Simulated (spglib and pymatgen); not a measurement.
Space group P-62m (No. 189); a = b = 7.3334 Å, c = 4.0621 Å, α = β = 90.00°, γ = 120.00°

```
atom  site  symmetry       x       y       z
----  ----  --------  ------  ------  ------
Er      3g       m2m  0.4116  0.4116  0.5000
Mg      3f       m2m  0.0000  0.2440  0.0000
Pd      2c      -6..  0.3333  0.6667  0.0000
Pd      1b      -62m  0.0000  0.0000  0.5000
```

Problem. What layers does a cut along (110) meet, and what is the surface unit cell?

Solution. Surface mesh 4.062 Å × 12.702 Å, angle 90.0°, area 51.60 Å². The stacking repeats (up to a lateral shift) every 3.667 Å. Layers (atoms within 0.1 Å grouped), per mesh:

```json
[
 {"layer": "1", "height (Å)": "0.00", "atoms": "Mg", "gap to next (Å)": "0.28"},
 {"layer": "2", "height (Å)": "0.28", "atoms": "Er2", "gap to next (Å)": "0.86"},
 {"layer": "3", "height (Å)": "1.14", "atoms": "Er", "gap to next (Å)": "0.65"},
 {"layer": "4", "height (Å)": "1.79", "atoms": "Pd3", "gap to next (Å)": "0.89"},
 {"layer": "5", "height (Å)": "2.68", "atoms": "Mg2", "gap to next (Å)": "0.98"}
]
```

Structure: Materials Project mp-1079435, relaxed with DFT. Worked out with spglib and pymatgen to 0.01 Å.
